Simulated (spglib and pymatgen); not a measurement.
DyCoSn: a form to analyse

Space group Pnma (No. 62); a = 7.342 Å, b = 4.569 Å, c = 7.526 Å, α = β = γ = 90.00°

| atom | site | symmetry | x | y | z |
|---|---|---|---|---|---|
| Dy | 4c | .m. | 0.4814 | 0.2500 | 0.2145 |
| Co | 4c | .m. | 0.1566 | 0.2500 | 0.9329 |
| Sn | 4c | .m. | 0.2115 | 0.7500 | 0.0997 |

### Question
Which reflections appear in the electron diffraction pattern down [101]?

### Answer
one of each Friedel pair, out to 0.72 1/Å (kinematic intensities, thin crystal, no double diffraction; above 0.5 % of the strongest):

```tsv
hkl	g (1/Å)	d (Å)	I (%)
1 0 -1	0.190	5.256	2.2
1 1 -1	0.290	3.448	2.0
1 -1 -1	0.290	3.448	2.0
2 0 -2	0.381	2.628	34
020	0.438	2.285	100
2 1 -2	0.439	2.278	2.8
2 -1 -2	0.439	2.278	2.8
1 2 -1	0.477	2.095	0.7
1 -2 -1	0.477	2.095	0.7
3 0 -3	0.571	1.752	4.0
2 2 -2	0.580	1.724	17
2 -2 -2	0.580	1.724	17
3 1 -3	0.611	1.636	1.4
3 -1 -3	0.611	1.636	1.4
3 2 -3	0.719	1.390	2.6
3 -2 -3	0.719	1.390	2.6
```

Structure: Materials Project mp-22228, relaxed with DFT. (spglib and pymatgen; tolerance 0.01 Å.)
